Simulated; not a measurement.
## Identify the compound from its spectrum

Method: PBE, independent particles, without spin-orbit coupling, line width 0.1 eV (Gaussian); metals get a typed carrier damping. The response is along the first axis of the cell.

| E (eV) | Im ε |
| --- | --- |
| 0.00 | 0.00 |
| 0.25 | 0.00 |
| 0.50 | 0.00 |
| 0.75 | 0.00 |
| 1.00 | 0.00 |
| 1.25 | 0.00 |
| 1.50 | 0.00 |
| 1.75 | 0.00 |
| 2.00 | 0.00 |
| 2.25 | 0.00 |
| 2.50 | 0.00 |
| 2.75 | 0.00 |
| 3.00 | 0.00 |
| 3.25 | 0.00 |
| 3.50 | 0.00 |
| 3.75 | 0.00 |
| 4.00 | 0.00 |
| 4.25 | 0.00 |
| 4.50 | 0.03 |
| 4.75 | 0.30 |
| 5.00 | 1.27 |
| 5.25 | 1.97 |
| 5.50 | 5.01 |
| 5.75 | 5.81 |
| 6.00 | 6.50 |
| 6.25 | 5.52 |
| 6.50 | 5.07 |
| 6.75 | 5.74 |
| 7.00 | 6.83 |
| 7.25 | 7.04 |
| 7.50 | 6.73 |
| 7.75 | 6.22 |
| 8.00 | 6.14 |
| 8.25 | 5.96 |
| 8.50 | 5.79 |
| 8.75 | 6.08 |
| 9.00 | 6.69 |
| 9.25 | 6.27 |
| 9.50 | 6.11 |
| 9.75 | 6.94 |
| 10.00 | 6.65 |
| 10.25 | 6.47 |
| 10.50 | 6.38 |
| 10.75 | 5.60 |
| 11.00 | 4.66 |
| 11.25 | 4.37 |
| 11.50 | 3.78 |
| 11.75 | 3.44 |
| 12.00 | 2.92 |

Question: All candidates were run at this level. Which one is shown?
A. PbO (P4/nmm)
B. HfO2 (P2_1/c)
C. Nb (Im-3m)
D. BaHfP2 (R-3m)

Answer: B. HfO2 (P2_1/c): least direct gap 4.25 eV, ε∞ = 5.14 along the first axis, strongest peak along the first axis at 7.33 eV. The others: PbO (P4/nmm), least direct gap 2.11 eV, ε∞ = 7.39 along the first axis, strongest peak along the first axis at 3.76 eV; BaHfP2 (R-3m), a metal, with a Drude term, main peak of the conductivity above 1 eV at 4.89 eV; Nb (Im-3m), a metal, with a Drude term, main peak of the conductivity above 1 eV at 4.30 eV.

Cells made by substitution are models, which may or may not match a known phase.

Wall times in the study that this comes from, which may hold more runs than are used here (PBE, cutoff 420 eV), on shared hosts:

| run | formula | atoms | k-mesh | dense mesh | hardware | wall time |
| --- | --- | --- | --- | --- | --- | --- |
| SCF and bands | HfO2 | 12 | 4×4×4 | – | 8 threads of Arm Neoverse V1 | 7.8 s |
| SCF and optical response | HfO2 | 12 | 4×4×4 | 4×4×4 | 8 threads of Arm Neoverse V1 | 78 s |
| SCF and bands | PbO | 4 | 6×6×5 | – | 4 threads of Intel Xeon at 2.50GHz (Skylake/Cascade Lake) | 4.2 s |
| SCF and optical response | PbO | 4 | 6×6×5 | 6×6×6 | 4 threads of Intel Xeon at 2.50GHz (Skylake/Cascade Lake) | 35 s |
| cell relaxation | BaHfP2 | 4 | 7×7×7 | – | 4 threads of AMD EPYC 9R45 (Zen 5) | 3.5 s |
| SCF and bands | BaHfP2 | 4 | 7×7×7 | – | 4 threads of AMD EPYC 9R45 (Zen 5) | 1.4 s |
| SCF and optical response | BaHfP2 | 4 | 9×9×9 | 12×12×12 | 4 threads of AMD EPYC 9R45 (Zen 5) | 2.4 min |
| SCF and bands | Nb | 1 | 9×9×9 | – | 4 threads of Arm Neoverse V1 | 0.42 s |
| SCF and optical response | Nb | 1 | 12×12×12 | 14×14×14 | 4 threads of Arm Neoverse V1 | 5.5 s |
